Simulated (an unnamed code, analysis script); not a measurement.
Entries from a set of simulations; values are calculated unless marked as measured.

```xyz
4
Lattice="5.040 0.000 0.000 -2.520 4.365 0.000 0.000 0.000 14.000" Properties=species:S:1:pos:R:3 subject="Free-standing triangular Fe monolayer, spacing 2.52 Å: which texture of moments is lowest" method="PBE, PAW set soft_1; spinors, patterns of moment directions started one by one (and 2 further levels or steps)" program="unnamed code and analysis script 1" settings_of_one_run="cutoff 420 eV, 12×12×1 k-mesh, Fermi-Dirac occupations, smearing width 0.05 eV, directions locked on, patterns started 6" notes="Without spin–orbit coupling only the angles between moments count. Only the listed patterns were tried; a locked pattern need not be stationary. The cell was taken as built, with atoms unrelaxed. In doubt: the program’s search for lower states was switched off, so a lower magnetic state than those reached may exist." lowest_state_found="ferromagnetic" mean_cosine_between_nearest_magnetic_neighbours_there="1.0" net_moment_of_the_lowest_state="11.7 μB a cell" mean_moment_in_the_lowest_state="2.84 μB"
Fe    0.000    0.000    7.000
Fe   -1.260    2.182    7.000
Fe    2.520    0.000    7.000
Fe    1.260    2.182    7.000
```

Measured cost of this study's runs, whether or not they are used above (unnamed code, Fe, 4 atoms, cutoff 420 eV), on shared hosts:

| run | level | k-mesh | hardware | runs | wall time |
| --- | --- | --- | --- | --- | --- |
| SCF | PBE, spin-polarised | 4×4×1 | 4 threads of Arm Neoverse V1 | 1 | 4 s |
| SCF, from a saved state | PBE, spin-polarised | 12×12×1 | 4 threads of Arm Neoverse V1 | 1 | 8.6 s |
| SCF | PBE, noncollinear | 12×12×1 | 2 threads of Arm Neoverse V1 | 6 | 72 s to 19 min each |

Each time is that of one step. Some steps read the files of earlier runs, which need not all be listed here.

[Logs and program files are shortened in this print: banners, set-up blocks, solver, clock and traceback lines can be left out without a mark of their own.]

[Logs are printed without paths, hosts, clocks, repeated set-up lines and the standing remarks that a program may print on its own settings, such as how far it seeks lower states.]

[Hosts, paths, dates, database ids (printed as entryN), source tags and the programs' standing remarks are cut or masked in the printed files.]
